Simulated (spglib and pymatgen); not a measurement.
Space group Pm-3m (No. 221); a = b = c = 4.7624 Å, α = β = γ = 90.00°

| atom | site | symmetry | x | y | z |
|---|---|---|---|---|---|
| Sm | 1a | m-3m | 0.0000 | 0.0000 | 0.0000 |
| Tl | 3c | 4/mm.m | 0.0000 | 0.5000 | 0.5000 |

Q: Compute the powder pattern for Ag Kα radiation (λ = 0.560885 Å).

A: Simulated powder pattern, Ag Kα, λ = 0.560885 Å (kinematic, ideal powder, no thermal factors, no anomalous dispersion; the 30 strongest lines at most, above 1 %, up to 2θ = 30°):

```json
[
 {"2θ (°)": "6.75", "I/Imax (%)": "1.2", "hkl": "(100)"},
 {"2θ (°)": "9.55", "I/Imax (%)": "1.2", "hkl": "(110)"},
 {"2θ (°)": "11.71", "I/Imax (%)": "100", "hkl": "(111)"},
 {"2θ (°)": "13.53", "I/Imax (%)": "52", "hkl": "(200)"},
 {"2θ (°)": "19.18", "I/Imax (%)": "41", "hkl": "(220)"},
 {"2θ (°)": "22.53", "I/Imax (%)": "52", "hkl": "(311)"},
 {"2θ (°)": "23.54", "I/Imax (%)": "15", "hkl": "(222)"},
 {"2θ (°)": "27.25", "I/Imax (%)": "7.3", "hkl": "(400)"},
 {"2θ (°)": "29.75", "I/Imax (%)": "22", "hkl": "(331)"}
]
```

Coordinates from mp-11569 of the Materials Project (computed, not measured). Analysis: spglib and pymatgen, 0.01 Å.
